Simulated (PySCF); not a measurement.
Gas-phase reaction: C₄H₆ (butadiene) + 4 CH₃SiH₂ ⇌ 3 (CH₃)₂Si + ethylsilane

Energies from PySCF (xtb for GFN2), thermal terms from the rigid-rotor harmonic-oscillator model, ideal gas at 1 bar. † marks an energy on the PBE0/def2-TZVP geometry and frequencies; other levels use their own. CCSD(T) freezes the core. 6-31G* has spherical d functions here. Open shells (unrestricted): CH₃SiH₂ (multiplicity 2); the rest are closed-shell singlets. GFN2 has no spin-polarisation term. B3LYP is the form with VWN-RPA correlation. CH₃SiH₂, (CH₃)₂Si: computed as isolated molecules; such fragments, hydroxides, amides, oligomers or adducts are transient or little studied in the gas. CCSD(T) isn't extrapolated to the basis-set limit.

```tsv
level	ΔH°(298 K), kJ
B3LYP/6-31G*	?
BLYP/def2-TZVP†	-218
CCSD(T)/def2-SVP†	?
GFN2-xTB	-302
PBE0/def2-QZVP†	?
PBE0/def2-SVP†	?
PBE0/def2-TZVP	-232
LDA/def2-TZVP†	-310
ωB97M-V/def2-TZVP†	-320
ωB97X-V/def2-TZVP†	-279
```

Q: Fill in the missing entries.

A: 
- B3LYP/6-31G*, ΔH°(298 K), kJ: -240
- CCSD(T)/def2-SVP†, ΔH°(298 K), kJ: -237
- PBE0/def2-QZVP†, ΔH°(298 K), kJ: -235
- PBE0/def2-SVP†, ΔH°(298 K), kJ: -230
